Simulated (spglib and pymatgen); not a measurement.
Space group Pnma (No. 62); a = 6.771 Å, b = 4.179 Å, c = 7.048 Å, α = β = γ = 90.00°

| atom | site | symmetry | x | y | z |
|---|---|---|---|---|---|
| Tm | 4c | .m. | 0.0123 | 0.2500 | 0.8016 |
| Co | 4c | .m. | 0.3457 | 0.2500 | 0.0639 |
| Ge | 4c | .m. | 0.2043 | 0.2500 | 0.3976 |

**Question.** Decompose the zone-centre vibrations into irreducible representations and say which are IR or Raman active.

**Answer.** Point group mmm, 12 atoms in the primitive cell, 36 modes. Γ = 6Ag + 3B1g + 6B2g + 3B3g + 3Au + 6B1u + 3B2u + 6B3u. Acoustic: B1u + B2u + B3u. IR active: 5B1u + 2B2u + 5B3u. Raman active: 6Ag + 3B1g + 6B2g + 3B3g. Silent: 3Au. (Labels as in phonopy's character tables, standard setting.)

Structure: Materials Project mp-1101079, relaxed with DFT. Worked out with spglib and pymatgen to 0.01 Å.
